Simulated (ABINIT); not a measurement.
An input for ABINIT 10.8.3 (GaP (F-43m)):

```
acell 3*1.0 Angstrom
rprim 
  0.000000000000 2.725250000000 2.725250000000
  2.725250000000 0.000000000000 2.725250000000
  2.725250000000 2.725250000000 0.000000000000
ntypat 2
znucl 31 15
natom 2
typat 1 2
xred 
  0.000000000000 0.000000000000 0.000000000000
  0.250000000000 0.250000000000 0.250000000000
pp_dirpath "pseudos"
pseudos "Ga.upf, P.upf"
ecut 45
ngkpt 4 4 4
nshiftk 1
shiftk 0 0 0
kptopt 1
chksymbreak 0
istwfk *1
occopt 1
irdwfk 1
optdriver 4
nband 312
gwcalctyp 10
ecutsigx 45
symsigma 1
nkptgw 8
kptgw 
  0.0000000000 0.0000000000 0.0000000000
  0.2500000000 0.0000000000 0.0000000000
  0.5000000000 0.0000000000 0.0000000000
  0.2500000000 0.2500000000 0.0000000000
  0.5000000000 0.2500000000 0.0000000000
  -0.2500000000 0.2500000000 0.0000000000
  0.5000000000 0.5000000000 0.0000000000
  -0.2500000000 0.5000000000 0.2500000000
bdgw 
  11 17
  11 17
  11 17
  11 17
  11 17
  11 17
  11 17
  11 17
ecuteps 13.2
irdscr 1
ppmodel 1
irdqps 1
indata_prefix "in"
outdata_prefix "out"
tmpdata_prefix "tmp"
```

```sh
OMP_NUM_THREADS=1 mpirun -n 8 abinit run.abi > log
```

How long will it take on 8 MPI ranks of Arm Neoverse V1, shared host, and how much memory?

It took 13 min; on shared hardware allow 6.3 min to 25 min. Peak host memory was 4.7 GiB.

[Paths, hosts, dates, memory and timing lines, banners, echoed tables and standing remarks are left out of the program output.]

[Logs are printed without paths, hosts, clocks, repeated set-up lines and the standing remarks that a program may print on its own settings, such as how far it seeks lower states.]

[Runs of the session that timed out or met a known fault of the program may be left out.]

[Hosts, paths, dates, database ids (printed as entryN), source tags and the programs' standing remarks are cut or masked in the printed files.]

[G0W0 gaps are taken among the corrected bands and points alone; a level outside them can change the order at an edge.]

[Where the unnamed code stands beside ABINIT at settings called matched, ABINIT's density can come from a denser mesh and the files from another edition; pairs whose starting gaps differed by over 0.03 eV were left out, so agreement reads better than it is.]
